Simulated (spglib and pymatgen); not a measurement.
```
CELL_PARAMETERS angstrom
      2.15041    -8.63077     0.00000
      2.15041     8.63077     0.00000
      0.00000     0.00000     4.20697
ATOMIC_POSITIONS crystal
  Pr 0.89548 0.10452 0.25000
  Pr 0.10452 0.89548 0.75000
  Cu 0.67641 0.32359 0.25000
  Cu 0.32359 0.67641 0.75000
  Ge 0.24912 0.75088 0.25000
  Ge 0.75088 0.24912 0.75000
  Ge 0.53899 0.46101 0.25000
  Ge 0.46101 0.53899 0.75000
```

Question: Compute the reciprocal basis b1, b2, b3 (a_i·b_j = 2π δ_ij).

Answer: rows in 1/Å:
```
 1.4609  -0.3640   0.0000
 1.4609   0.3640   0.0000
 0.0000   0.0000   1.4935
```

Zone volume 1.588 Å⁻³.

Question: How many irreducible k-points remain of a Γ-centred 8×8×8 mesh, with time reversal?

Answer: 105 of 512.

The structure is the DFT-relaxed one (GGA, GGA+U or r2SCAN) of Materials Project entry mp-978092. Worked out with spglib and pymatgen to 0.01 Å.
